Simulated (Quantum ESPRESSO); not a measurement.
Field gradients of Li3PO4 from PBE PAW (JTH datasets; density from pw.x of a modified build of Quantum ESPRESSO, gradients reconstructed from it by a script), 22.5 Ha, k-mesh 3×4×5 through Γ:

```
Li3O4P
1.0
   10.41630     0.00000     0.00000
    0.00000     6.07080     0.00000
    0.00000     0.00000     4.89264
Li P O
12 4 16
Direct
  0.83569   0.49846   0.69535
  0.16431   0.50154   0.30465
  0.66431   0.50154   0.19535
  0.33569   0.49846   0.80465
  0.33569   0.00154   0.80465
  0.66431   0.99846   0.19535
  0.16431   0.99846   0.30465
  0.83569   0.00154   0.69535
  0.57625   0.25000   0.79722
  0.42375   0.75000   0.20278
  0.92375   0.75000   0.29722
  0.07625   0.25000   0.70278
  0.58815   0.75000   0.69067
  0.41185   0.25000   0.30933
  0.91185   0.25000   0.19067
  0.08815   0.75000   0.80933
  0.41082   0.25000   0.62473
  0.58918   0.75000   0.37527
  0.08918   0.75000   0.12473
  0.91082   0.25000   0.87527
  0.65858   0.95731   0.79435
  0.34142   0.04269   0.20565
  0.84142   0.04269   0.29435
  0.15858   0.95731   0.70565
  0.15858   0.54269   0.70565
  0.84142   0.45731   0.29435
  0.34142   0.45731   0.20565
  0.65858   0.54269   0.79435
  0.44883   0.75000   0.79484
  0.55117   0.25000   0.20516
  0.05117   0.25000   0.29484
  0.94883   0.75000   0.70516
```
The geometry is a computed Materials Project entry, not a measured one. It is Li3PO4 in Pnma; whether this form has been observed was not checked. Stability against distortions was not tested. Forces on the atoms reach 0.71 eV/Å at this level.

Vzz is the sum of three terms, each taken along its main axis: the smooth valence density, the ions (nucleus and frozen core) with the augmentation charges of all other spheres, and the all-electron minus smooth density in the atom's own sphere. The split hangs on the datasets.  Cores are frozen. Against all-electron runs on small test molecules, this scheme's |Vzz| missed by −2 to +6 % on O.

| site | smooth valence density | ions and other spheres | own sphere | Vzz (a.u.) |
|---|---|---|---|---|
| O1 (atoms 17, 18, 19, 20) | -0.247 | 0.476 | ___ | ___ |
| O2 (atoms 21, 22, 23, 24, 25, 26, …) | -0.230 | 0.461 | ___ | ___ |
| O3 (atoms 29, 30, 31, 32) | -0.229 | 0.464 | ___ | ___ |

Q: Some entries are withheld; supply them.

A: 
- O1 (atoms 17, 18, 19, 20), own sphere: 0.632
- O1 (atoms 17, 18, 19, 20), Vzz (a.u.): 0.862
- O2 (atoms 21, 22, 23, 24, 25, 26, …), own sphere: 0.634
- O2 (atoms 21, 22, 23, 24, 25, 26, …), Vzz (a.u.): 0.865
- O3 (atoms 29, 30, 31, 32), own sphere: 0.644
- O3 (atoms 29, 30, 31, 32), Vzz (a.u.): 0.879
